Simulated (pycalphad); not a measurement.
## Phase fractions of Cr-81.42Zn (wt.%)

All values are pycalphad results on the COST 507 light-alloy database (1999) (1 atm), not direct measurements. No gas phase is included, though pure Zn would boil below 1177 °C. The database dates from 1999; later assessments differ in places, in temperatures and in the compounds included. Amounts are mole fractions of atoms. Diffusion is slow at the low end, where real alloys seldom reach equilibrium.

| T (°C) | LIQUID | BCC_A2 | CRZN13 |
|---|---|---|---|
| 1177 | 0.944 | 0.056 | - |
| 1127 | 0.906 | 0.094 | - |
| 1077 | 0.878 | 0.122 | - |
| 1027 | 0.857 | 0.143 | - |
| 977 | 0.840 | 0.160 | - |
| 927 | 0.826 | 0.174 | - |
| 877 | 0.815 | 0.185 | - |
| 827 | 0.807 | 0.193 | - |
| 777 | 0.800 | 0.200 | - |
| 727 | 0.794 | 0.206 | - |
| 677 | 0.789 | 0.211 | - |
| 627 | 0.786 | 0.214 | - |
| 577 | 0.783 | 0.217 | - |
| 527 | 0.781 | 0.219 | - |
| 477 | - | 0.163 | 0.837 |
| 427 | - | 0.163 | 0.837 |
| 377 | - | 0.163 | 0.837 |
| 327 | - | 0.163 | 0.837 |
| 277 | - | 0.163 | 0.837 |
| 227 | - | 0.163 | 0.837 |
| 177 | - | 0.163 | 0.837 |
| 127 | - | 0.163 | 0.837 |
| 77 | - | 0.163 | 0.837 |

Database names, with the compositions (at.%) that they take in these runs: CRZN13: Zn 93 Cr 7. BCC_A2 is bcc.
